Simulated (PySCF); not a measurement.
Gas-phase reaction: SiO(OH)2 + 2 SiH3F + 2 SiF2 = (H2SiO)3 + 2 SiHF3

Energies from PySCF, thermal terms from the rigid-rotor harmonic-oscillator model, ideal gas at 1 bar. † marks an energy on the PBE0/def2-TZVP geometry and frequencies; other levels use their own. MP2 and CCSD(T) freeze the core. 6-31G* has spherical d functions here. All species are closed-shell singlets. B3LYP is the form with VWN-RPA correlation. SiO(OH)2, (H2SiO)3: computed as isolated molecules; such fragments, hydroxides, amides, oligomers or adducts are transient or little studied in the gas. MP2 isn't extrapolated to the basis-set limit; its ΔH°(298 K) is -801.2 kJ in def2-SVP and -836.3 kJ in def2-TZVPP. CCSD(T) isn't extrapolated to the basis-set limit. The harmonic model lacks anharmonicity and excited electronic states, which grow with temperature; levels with a mode under 35 cm⁻¹ are left out. Internal rotation in SiO(OH)2 is treated as a harmonic vibration of one conformer, which makes the entropy rough. Soft modes under 120 cm⁻¹ make the harmonic entropy rough for (H2SiO)3.

```tsv
level	ΔE electronic, kJ	ΔH°(298 K), kJ	ΔS°(298 K), J/K	ΔG°(600 K), kJ
B3LYP/6-31G*	-778	-767	-371	-545
B3LYP/def2-TZVP†	-762	-752	-375	-527
CCSD(T)/def2-SVP†	-776	-766	-375	-542
MP2/def2-TZVPP†	-846	-836	-375	-612
PBE0/def2-SVP†	-788	-778	-375	-554
PBE0/def2-TZVP	-807	-797	-375	-572
LDA/def2-TZVP†	-832	-822	-375	-598
```
ΔH° is lowest at MP2/def2-TZVPP† and highest at B3LYP/def2-TZVP†. No reference value is set beside these.
